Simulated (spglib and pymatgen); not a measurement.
Space group I4/mmm (No. 139); a = 4.2802 Å, b = 4.2802 Å, c = 16.6702 Å, α = 90.00°, β = 90.00°, γ = 90.00°

| atom | site | symmetry | x | y | z |
|---|---|---|---|---|---|
| Tb | 4e | 4mm | 0.0000 | 0.0000 | 0.3236 |
| Zr | 4c | mmm. | 0.0000 | 0.5000 | 0.0000 |
| Sb | 4e | 4mm | 0.0000 | 0.0000 | 0.1326 |

How many optical modes are there at Γ, of which symmetry, and which show in IR and Raman spectra?

Point group 4/mmm, 6 atoms in the primitive cell, 18 modes. Γ = 2A1g + 2Eg + 3A2u + B2u + 4Eu. Acoustic: A2u + Eu. IR active: 2A2u + 3Eu. Raman active: 2A1g + 2Eg. Silent: B2u. (Labels as in phonopy's character tables, standard setting.)

The structure is the DFT-relaxed one (GGA, GGA+U or r2SCAN) of Materials Project entry mp-4075. Worked out with spglib and pymatgen to 0.01 Å.
